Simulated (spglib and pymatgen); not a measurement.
TiAsRu in Ima2

Space group Ima2 (No. 46); a = 7.3680 Å, b = 11.1952 Å, c = 6.4918 Å, α = β = γ = 90.00°

| atom | site | symmetry | x | y | z |
|---|---|---|---|---|---|
| Ti | 4b | m.. | 0.2500 | 0.7181 | 0.0247 |
| Ti | 4b | m.. | 0.2500 | 0.0008 | 0.1675 |
| Ti | 4b | m.. | 0.2500 | 0.3047 | 0.0428 |
| As | 8c | 1 | 0.0027 | 0.1670 | 0.2463 |
| As | 4b | m.. | 0.2500 | 0.5357 | 0.2513 |
| Ru | 8c | 1 | 0.0403 | 0.3764 | 0.3720 |
| Ru | 4a | ..2 | 0.0000 | 0.0000 | 0.4973 |

How many optical modes are there at Γ, of which symmetry, and which show in IR and Raman spectra?

Point group mm2, 18 atoms in the primitive cell, 54 modes. Γ = 15A1 + 11A2 + 12B1 + 16B2. Acoustic: A1 + B1 + B2. IR active: 14A1 + 11B1 + 15B2. Raman active: 14A1 + 11A2 + 11B1 + 15B2. Silent: none. (Labels as in phonopy's character tables, standard setting.)…

Which tensor components does the point group allow?


| Quantity | Value |
|---|---|
| Point group | mm2 |
| Centre of inversion | no |
| Chiral (Sohncke) group | no |
| Spontaneous polarisation | allowed, components z |
| Dielectric tensor | 3 independent; non-zero ε11, ε22, ε33 |
| Piezoelectric tensor | 5 independent; non-zero d15, d24, d31, d32, d33 |
| Elastic tensor | 9 independent; non-zero C11, C12, C13, C22, C23, C33, C44, C55, C66 |

(Cartesian frame: a along x, b in the xy plane; Voigt indices.)

Coordinates from mp-1208217 of the Materials Project (computed, not measured). Analysis: spglib and pymatgen, 0.01 Å.
